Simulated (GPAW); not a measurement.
## 2H-LaCl2 monolayer: simulated STM images

Wanted: filled- and empty-state images of 2H-LaCl2 monolayer, with its work function.

Method: GPAW, PAW setups; layer in a repeated cell with vacuum, relaxation of atoms and in-plane cell, in the first sound run; inputs show where later runs differ, in GPAW 26.7.0.

Report form: the programs' logs are mostly left out.

### Step 1. The structure

The cell holds 3 atoms: 2 Cl and 1 La. Cell: a = 3.954 Å, b = 3.954 Å, c = 21.913 Å, α = 90.0°, β = 90.0°, γ = 120.0°. Vacuum lies along c.

### Step 2. Relaxation

The atoms are relaxed first, since the surface dipole, and with it the work function, follows the positions of the outer layers.

Input file run.py:

```python
import json
import numpy as np
from ase import Atoms
from ase.filters import FrechetCellFilter
from ase.optimize import BFGS
from gpaw import GPAW, PW

slab = Atoms(
    ['Cl', 'La', 'Cl'],
    positions=[
        [-0.00000, 2.28257, 9.00000],
        [0.00000, 0.00000, 10.95676],
        [-0.00000, 2.28257, 12.91352]],
    cell=[[3.95353, 0.0, 0.0], [-1.97677, 3.42386, 0.0], [0.0, 0.0, 21.9135]],
    pbc=[True, True, True])

slab.calc = GPAW(mode=PW(600), xc='PBE', kpts={'size': (9, 9, 1), 'gamma': True},
                 occupations={'name': 'fermi-dirac', 'width': 0.05}, nbands='160%',
                 convergence={'density': 1e-05}, maxiter=200,
                 symmetry={'tolerance': 1e-3}, txt='slab.txt')
result = {}
# The in-plane cell is free; stress needs a cell that repeats along all three vectors
path = []
opt = BFGS(FrechetCellFilter(slab, mask=[1, 1, 0, 0, 0, 1]), maxstep=0.2)
opt.attach(lambda: path.append((slab.get_potential_energy(), slab.positions.tolist(), slab.get_forces().tolist())))
result['relaxed'] = bool(opt.run(fmax=0.02, steps=45))
result['path'] = path
result['cell'] = slab.cell.tolist()
print('in-plane lattice', slab.cell.cellpar().round(4)[[0, 1, 5]])
energy = slab.get_potential_energy()
fermi = slab.calc.get_fermi_level()
v = slab.calc.get_electrostatic_potential().mean((0, 1)) - fermi
n = slab.calc.get_pseudo_density().mean((0, 1))
L = slab.cell[2, 2]
z = np.arange(len(v)) * L / len(v)
low, high = slab.positions[:, 2].min(), slab.positions[:, 2].max()
below, above = np.interp([low - 6.8, high + 6.8], z, v)
slopes = [np.interp(x, z, np.gradient(v, z)) for x in (low - 6.8, high + 6.8)]
eps = np.array([[slab.calc.get_eigenvalues(k, s) for k in range(len(slab.calc.get_ibz_k_points()))]
                for s in range(slab.calc.get_number_of_spins())]) - fermi
top, bottom = eps[eps < 0].max(), eps[eps > 0].min()
dipole = slab.get_dipole_moment()[2]
print(f'energy {energy:.4f} eV, Fermi level {fermi:.4f} eV, dipole {dipole:.5f} e A')
print(f'potential 6.8 A off the faces, from the Fermi level: lower {below:.4f} eV, upper {above:.4f} eV')
print(f'slope of the potential there: lower {slopes[0]:.5f}, upper {slopes[1]:.5f} eV/A')
print(f'nearest levels on the mesh: {top:.4f} and {bottom:.4f} eV')
print('magnetic moment', round(slab.get_magnetic_moment(), 3))
result.update(energy=energy, fermi=fermi, dipole=dipole, below=below, above=above, slopes=slopes, edges=[top, bottom],
              z=z.tolist(), v=v.tolist(), n=n.tolist(), positions=slab.positions.tolist(),
              forces=slab.get_forces(apply_constraint=False).tolist(), moments=slab.get_magnetic_moments().tolist())
json.dump(result, open('result.json', 'w'))
```

Launch:

```console
$ OMP_NUM_THREADS=1 OPENBLAS_NUM_THREADS=1 python run.py
```

Wall time 3.9 min (1 thread of AMD EPYC 9R14 (Zen 4), shared host); peak memory 0.54 GiB.

Numbers from this step:

| Quantity | Value |
| --- | --- |
| dipole along the normal | 2.77e-4 e·Å |
| levels nearest the Fermi level on the mesh | -0.001737, 0.003135 eV from the Fermi level |

Table of electrostatic potential energy of an electron (without an applied field's), less the Fermi level, planar mean by z:

z (Å), electrostatic potential energy of an electron (without an applied field's), less the Fermi level, planar mean (eV) and a bar from the least value:
```
      0.0        4.1 ##############################
      0.5        4.1 ##############################
      1.0        4.1 ##############################
      1.5        4.1 ##############################
      2.0        4.1 ##############################
      2.5        4.1 ##############################
      3.0        4.1 ##############################
      3.5        4.1 ##############################
      4.0        4.1 ##############################
      4.5        4.1 ##############################
      5.0        4.1 ##############################
      5.5        4.1 ##############################
      6.0        4.1 ##############################
      6.5        4.1 ##############################
      7.0        4.1 ##############################
      7.5        4.0 ##############################
      8.0        3.5 #############################
      8.5        1.0 ###########################
      9.0       -8.7 #################
      9.5       -8.0 #################
     10.0       -4.2 #####################
     10.5      -13.8 ###########
     11.0      -24.8 
     11.5      -11.1 ##############
     12.0       -3.9 ######################
     12.5       -9.6 ################
     13.0       -6.6 ###################
     13.5        1.7 ############################
     14.0        3.6 ##############################
     14.5        4.0 ##############################
     15.0        4.1 ##############################
     15.5        4.1 ##############################
     16.0        4.1 ##############################
     16.5        4.1 ##############################
     17.0        4.1 ##############################
     17.5        4.1 ##############################
     18.0        4.1 ##############################
     18.5        4.1 ##############################
     19.0        4.1 ##############################
     19.5        4.1 ##############################
     20.0        4.1 ##############################
     20.5        4.1 ##############################
     21.0        4.1 ##############################
     21.5        4.1 ##############################
```

The pseudo valence density, planar mean oscillates, so the rows of the table below give means over windows of 1.05 Å about each position, cut where the curve ends. Its maxima inside the range that stand out by 2 % of the span (Å: e/Å³): 8.9: 0.336, 9.5: 0.365, 10.5: 0.428, 11.4: 0.428, 12.4: 0.365, 13.0: 0.336. Its minima: 9.1: 0.324, 10.0: 0.283, 11.0: 0.377, 11.9: 0.283, 12.8: 0.324.

The pseudo valence density, planar mean by z; means over each step:

| z (Å) | pseudo valence density, planar mean (e/Å³) |
| --- | --- |
| 5.78 | 3.5e-5 |
| 6.83 | 0.00114 |
| 7.88 | 0.0392 |
| 8.93 | 0.290 |
| 9.98 | 0.336 |
| 11.03 | 0.404 |
| 12.08 | 0.329 |
| 13.13 | 0.259 |
| 14.18 | 0.0254 |
| 15.23 | 7.3e-4 |
| 16.28 | 2.3e-5 |

The relaxation lowered the energy of the cell by 0.144 eV (energies extrapolated to zero smearing; the optimiser's log prints free energies). The largest force left on a free atom is 0.0024 eV/Å.

### Step 3. Plane waves, PBE

The work function is the vacuum plateau of the electrostatic potential less the Fermi level; a dipole layer lets the two faces have plateaus of their own.

This step: GPAW, PAW setups; slab in vacuum (GPAW 26.7.0).

The cell differs from the one that the last finished run ended in (c 21.913 → 21.510 Å).

Input file run.py:

```python
import json
import numpy as np
from ase import Atoms
from ase.dft.stm import STM
from gpaw import GPAW, PW

slab = Atoms(
    ['Cl', 'La', 'Cl'],
    positions=[
        [0.00000, 2.33202, 9.00000],
        [-0.00000, -0.00000, 10.75520],
        [0.00000, 2.33202, 12.51041]],
    cell=[[4.03919, 0.0, 0.0], [-2.0196, 3.49804, 0.0], [0.0, 0.0, 21.5104]],
    pbc=[True, True, False])

slab.calc = GPAW(mode=PW(400), xc='PBE', kpts={'size': (9, 9, 1), 'gamma': True},
                 occupations={'name': 'fermi-dirac', 'width': 0.05}, nbands='160%',
                 convergence={'density': 1e-05}, maxiter=200,
                 poissonsolver={'dipolelayer': 'xy'},
                 symmetry={'tolerance': 1e-3}, txt='slab.txt')
result = {}
energy = slab.get_potential_energy()
fermi = slab.calc.get_fermi_level()
v = slab.calc.get_electrostatic_potential().mean((0, 1)) - fermi
n = slab.calc.get_pseudo_density().mean((0, 1))
L = slab.cell[2, 2]
z = np.arange(len(v)) * L / len(v)
low, high = slab.positions[:, 2].min(), slab.positions[:, 2].max()
below, above = np.interp([low - 6.8, high + 6.8], z, v)
slopes = [np.interp(x, z, np.gradient(v, z)) for x in (low - 6.8, high + 6.8)]
eps = np.array([[slab.calc.get_eigenvalues(k, s) for k in range(len(slab.calc.get_ibz_k_points()))]
                for s in range(slab.calc.get_number_of_spins())]) - fermi
top, bottom = eps[eps < 0].max(), eps[eps > 0].min()
dipole = slab.get_dipole_moment()[2]
print(f'energy {energy:.4f} eV, Fermi level {fermi:.4f} eV, dipole {dipole:.5f} e A')
print(f'potential 6.8 A off the faces, from the Fermi level: lower {below:.4f} eV, upper {above:.4f} eV')
print(f'slope of the potential there: lower {slopes[0]:.5f}, upper {slopes[1]:.5f} eV/A')
print(f'nearest levels on the mesh: {top:.4f} and {bottom:.4f} eV')
print('magnetic moment', round(slab.get_magnetic_moment(), 3))
result.update(energy=energy, fermi=fermi, dipole=dipole, below=below, above=above, slopes=slopes, edges=[top, bottom],
              z=z.tolist(), v=v.tolist(), n=n.tolist(), positions=slab.positions.tolist(),
              forces=slab.get_forces(apply_constraint=False).tolist(), moments=slab.get_magnetic_moments().tolist())

# Images need the states of the whole zone, up to time reversal
slab.calc = slab.calc.fixed_density(symmetry={'point_group': False}, txt='states.txt', nbands='250%',
                                    convergence={'bands': 'CBM+1.3'})
stm = STM(slab)
result['stm'] = []
for bias in [-1.0, 1.0]:
    height = high + 3.0
    current = stm.get_averaged_current(bias, height)
    x, y, h = stm.scan(bias, current)
    i, f = divmod(height / L * stm.ldos.shape[2], 1)
    I = abs((1 - f) * stm.ldos[:, :, int(i)] + f * stm.ldos[:, :, int(i) + 1])
    print(f'bias {bias} V: mean current at 3.0 A {current:.4e}, corrugation {np.ptp(h):.4f} A')
    result['stm'].append(dict(bias=bias, current=current, h=(h - high).tolist(), I=I.tolist()))
json.dump(result, open('result.json', 'w'))
```

Run time: 48 s. Hardware: 1 thread; peak memory 0.47 GiB.

This step gave:

```
dipole along the normal                    : 7.65e-5 e·Å
levels nearest the Fermi level on the mesh : -0.001910, 0.003285 eV from the Fermi level
upper work function                        : 4.070 eV
lower work function                        : 4.071 eV
corrugation -1                             : 0.4216 Å
corrugation 1                              : 0.4279 Å
```

Electrostatic potential energy of an electron (without an applied field's), less the Fermi level, planar mean against z:

| z (Å) | electrostatic potential energy of an electron (without an applied field's), less the Fermi level, planar mean (eV) |
| --- | --- |
| 0 | 4.07 |
| 1 | 4.07 |
| 2 | 4.07 |
| 3 | 4.07 |
| 4 | 4.07 |
| 5 | 4.07 |
| 6 | 4.07 |
| 7 | 4.03 |
| 8 | 2.92 |
| 9 | -11.6 |
| 10 | -6.35 |
| 11 | -20.7 |
| 12 | -4.79 |
| 13 | -2.05 |
| 14 | 3.85 |
| 15 | 4.06 |
| 16 | 4.07 |
| 17 | 4.07 |
| 18 | 4.07 |
| 19 | 4.07 |
| 20 | 4.07 |
| 21 | 4.07 |

Pseudo valence density, planar mean against z:

```csv
z (Å),"pseudo valence density, planar mean (e/Å³)"
0.00,-8.0e-7
0.65,8.2e-7
1.08,8.2e-7
1.72,-8.0e-7
2.37,8.2e-7
2.80,8.3e-7
3.44,-7.6e-7
4.09,1.0e-6
4.52,1.6e-6
5.16,4.8e-6
5.81,4.7e-5
6.24,1.9e-4
6.88,0.00163
7.53,0.0146
7.96,0.0625
8.60,0.312
9.25,0.364
9.68,0.291
10.32,0.429
10.97,0.408
11.62,0.294
12.05,0.343
12.69,0.334
13.34,0.123
13.77,0.0305
14.41,0.00338
15.06,3.9e-4
15.49,9.2e-5
16.13,1.2e-5
16.78,6.7e-7
17.21,0
17.85,8.7e-7
18.50,-7.9e-7
18.93,-7.9e-7
19.57,8.2e-7
20.22,-8.0e-7
20.65,-8.0e-7
21.30,8.2e-7
```

Tip height over the top atom over a1 and a2. Sample bias -1 V, constant current at the mean current 3.0 Å over the top atom.

Ten even steps from '0' (2.71 Å) to '9' (3.13 Å):
```
88877777777777777888
88888888888888888888
87888888888888887888
77888999999988877777
77889999999988776666
67889999999887666566
67889999998876655556
67889999988765544455
67889999887654333345
67889998876543222345
67889988765321111235
67888887654210001245
67888876543100001345
67888766532100012356
77887765432100123456
77877665432111234566
88887655433223345567
88887665544344556678
88887666555555666788
88887766666666677888
```
Columns: a1 from 0 to 0.95; rows upwards: a2 from 0 to 0.95.

Local density of states summed over the bias window over a1 and a2. Sample bias -1 V, constant height 3.0 Å over the top atom.

Ten even steps from '0' (2.40 × 1e-6 arbitrary) to '9' (5.50 × 1e-6 arbitrary):
```
66665555555555556666
66666666666666666666
66667777777777666666
55677788888777655555
55677899998776554444
45678999998765443334
45678999987654332233
45678999876543222223
45678998765421111112
45678887654211000112
45677776542100000012
45677765421000000012
45677654311000000113
45666543210000000123
55665543210000001234
56665432210000012234
66665432211001122345
66665433211111233456
66665443322223344566
76665544444444455666
```
Columns: a1 from 0 to 0.95; rows upwards: a2 from 0 to 0.95.

Tip height over the top atom over a1 and a2. Sample bias 1 V, constant current at the mean current 3.0 Å over the top atom.

Ten even steps from '0' (2.77 Å) to '9' (3.20 Å):
```
22334556777765543322
23345677888776543322
33456788888876543322
34567899999876543323
45678999999876543223
45789999999875433233
56789999998765432234
57889999988754322234
57889999887543211234
67889998876432111234
57788887754321111234
56777776543210001234
55666655432100001234
45555544321100011234
44444433211100111233
33333332211111112233
33333222222222222223
22222233333333333222
22223334444444433322
22233445556555443322
```
Columns: a1 from 0 to 0.95; rows upwards: a2 from 0 to 0.95.

Local density of states summed over the bias window over a1 and a2. Sample bias 1 V, constant height 3.0 Å over the top atom.

Values in units of 1e-6 arbitrary, 12 rows by 16 columns, each cell a mean:
```
3.0 3.1 3.4 3.7 4.0 4.3 4.6 4.7 4.6 4.5 4.2 3.9 3.5 3.2 3.1 3.0
3.2 3.5 3.9 4.3 4.8 5.1 5.3 5.3 5.2 4.9 4.5 4.0 3.6 3.3 3.1 3.1
3.4 3.9 4.4 4.9 5.5 5.8 5.9 5.8 5.5 5.0 4.5 3.9 3.4 3.2 3.1 3.1
3.8 4.3 4.9 5.5 6.0 6.1 6.1 5.8 5.3 4.7 4.1 3.6 3.2 3.1 3.1 3.3
4.0 4.6 5.2 5.7 6.0 6.0 5.8 5.4 4.8 4.2 3.7 3.2 3.0 3.0 3.1 3.4
4.1 4.7 5.2 5.5 5.7 5.5 5.2 4.8 4.1 3.6 3.2 2.9 2.8 2.9 3.1 3.5
4.1 4.5 4.8 5.0 5.0 4.7 4.4 3.9 3.4 3.1 2.8 2.7 2.7 2.9 3.2 3.5
3.8 4.1 4.3 4.4 4.2 3.9 3.6 3.3 3.0 2.8 2.7 2.6 2.7 2.9 3.1 3.4
3.5 3.7 3.8 3.7 3.5 3.4 3.1 2.9 2.8 2.7 2.7 2.7 2.8 2.9 3.1 3.3
3.2 3.2 3.3 3.2 3.1 3.1 3.0 2.9 2.9 2.9 2.9 2.9 2.9 3.0 3.1 3.1
3.1 3.1 3.1 3.1 3.1 3.2 3.2 3.2 3.3 3.3 3.2 3.2 3.2 3.1 3.1 3.1
3.0 3.0 3.1 3.2 3.4 3.5 3.7 3.8 3.9 3.8 3.7 3.5 3.4 3.2 3.1 3.1
```
Columns: a1 from 0 to 0.95; rows upwards: a2 from 0 to 0.95.

The potential is flat to 5.1e-6 eV/Å where it is read, so the vacuum is wide enough.

### Step 4. A changed run

One more run, with changed settings.

Changes to run.py since step 3:

```diff
@@ -3,3 +3,2 @@
 from ase import Atoms
-from ase.dft.stm import STM
 from gpaw import GPAW, PW
@@ -16,4 +15,4 @@
 slab.calc = GPAW(mode=PW(400), xc='PBE', kpts={'size': (9, 9, 1), 'gamma': True},
-                 occupations={'name': 'fermi-dirac', 'width': 0.05}, nbands='160%',
-                 convergence={'density': 1e-05}, maxiter=200,
+                 occupations={'name': 'fermi-dirac', 'width': 2.0}, nbands='160%',
+                 convergence={'density': 1e-05}, maxiter=50,
                  poissonsolver={'dipolelayer': 'xy'},
@@ -42,16 +41,2 @@
               forces=slab.get_forces(apply_constraint=False).tolist(), moments=slab.get_magnetic_moments().tolist())
-
-# Images need the states of the whole zone, up to time reversal
-slab.calc = slab.calc.fixed_density(symmetry={'point_group': False}, txt='states.txt', nbands='250%',
-                                    convergence={'bands': 'CBM+1.3'})
-stm = STM(slab)
-result['stm'] = []
-for bias in [-1.0, 1.0]:
-    height = high + 3.0
-    current = stm.get_averaged_current(bias, height)
-    x, y, h = stm.scan(bias, current)
-    i, f = divmod(height / L * stm.ldos.shape[2], 1)
-    I = abs((1 - f) * stm.ldos[:, :, int(i)] + f * stm.ldos[:, :, int(i) + 1])
-    print(f'bias {bias} V: mean current at 3.0 A {current:.4e}, corrugation {np.ptp(h):.4f} A')
-    result['stm'].append(dict(bias=bias, current=current, h=(h - high).tolist(), I=I.tolist()))
 json.dump(result, open('result.json', 'w'))
```

Elapsed: 46 s, on 1 thread; peak memory 0.24 GiB.

The run stopped without converging, so none of its numbers is a property of the system.

The fault put into the input: a smearing of electronvolts, under a cap of 50 iterations, which ended the run (width = 2.0).

### Step 5. Summary of results

```
work function, both faces : 4.07 eV
dipole along the normal   : 7.7e-5 e Å, near the numerical noise
corrugation at -1 V       : 0.422 Å
corrugation at 1 V        : 0.428 Å
```

In words: The tip height varies by 0.42 to 0.43 Å over the cell, much the same at every bias tried. Negative sample bias images filled states, positive bias empty ones. The images are of Tersoff-Hamann type: an s-wave tip, no tip-sample forces, heights closer than in a microscope. The cell holds an odd number of electrons, so without spin polarisation it must come out metallic and without a moment, whatever its true state. The layer's cell and atoms come from the relaxation; spin-orbit coupling and temperature are left out.

[Logs are printed without paths, hosts, clocks, repeated set-up lines and the standing remarks that a program may print on its own settings, such as how far it seeks lower states.]

[Hosts, paths, dates, database ids (printed as entryN), source tags and the programs' standing remarks are cut or masked in the printed files.]
